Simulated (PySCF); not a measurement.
Gas-phase reaction: CuH + Cl → CuCl + H

Energies from PySCF, thermal terms from the rigid-rotor harmonic-oscillator model, ideal gas at 1 bar. † marks an energy on the PBE0/def2-TZVP geometry and frequencies; other levels use their own. MP2 and CCSD(T) freeze the core. Open shells (unrestricted): Cl (multiplicity 2), H (multiplicity 2); the rest are closed-shell singlets. Spin-orbit splitting is ignored; it lowers the true energy and changes the entropy of Cl. Cu: all electrons, no relativistic terms. MP2 isn't extrapolated to the basis-set limit. CCSD(T) isn't extrapolated to the basis-set limit. Warning, large T1 diagnostic: CuCl, CuH (CCSD(T)/def2-SVP†).

```csv
level,"ΔH°(298 K), kJ"
BLYP/def2-TZVP†,-69
CCSD(T)/def2-SVP†,-94
HF/def2-TZVP†,-122
MP2/def2-SVP†,-124
MP2/def2-TZVPP†,…
PBE/def2-SVP,-107
PBE0/def2-QZVP†,…
PBE0/def2-SVP†,…
r2SCAN/def2-TZVP†,-102
ωB97M-V/def2-TZVP†,…
```

**Question.** Fill in the missing entries.

**Answer.** 
- MP2/def2-TZVPP†, ΔH°(298 K), kJ: -125
- PBE0/def2-QZVP†, ΔH°(298 K), kJ: -115
- PBE0/def2-SVP†, ΔH°(298 K), kJ: -117
- ωB97M-V/def2-TZVP†, ΔH°(298 K), kJ: -107
